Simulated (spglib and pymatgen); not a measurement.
# Y4SiS3 in I4/mmm

Space group I4/mmm (No. 139); a = b = 5.6110 Å, c = 11.2731 Å, α = β = γ = 90.00°

| atom | site | symmetry | x | y | z |
|---|---|---|---|---|---|
| Y | 4e | 4mm | 0.0000 | 0.0000 | 0.2469 |
| Y | 4c | mmm. | 0.0000 | 0.5000 | 0.0000 |
| Si | 2a | 4/mmm | 0.0000 | 0.0000 | 0.0000 |
| S | 2b | 4/mmm | 0.0000 | 0.0000 | 0.5000 |
| S | 4d | -4m2 | 0.0000 | 0.5000 | 0.2500 |

The cell is strained by -2 % along [110]; perpendicular directions and fractional coordinates are kept.

**Question.** What space group results, and how do the sites split?

**Answer.** Orthorhombic, point group mmm (order 8, from 16), Pearson symbol oF32. Geometry alone; nothing is said of energy. Sites in one of the equivalent settings:

Space group Fmmm (No. 69); a = 7.776 Å, b = 7.935 Å, c = 11.273 Å, α = β = γ = 90.00°

```csv
atom,site,symmetry,x,y,z
Y,8i,mm2,0.0000,0.0000,0.2469
Y,8e,..2/m,0.2500,0.2500,0.0000
Si,4a,mmm,0.0000,0.0000,0.0000
S,4b,mmm,0.5000,0.5000,0.5000
S,8f,222,0.2500,0.2500,0.2500
```

The structure is the DFT-relaxed one (GGA, GGA+U or r2SCAN) of Materials Project entry mp-677445. (spglib and pymatgen; tolerance 0.01 Å.)
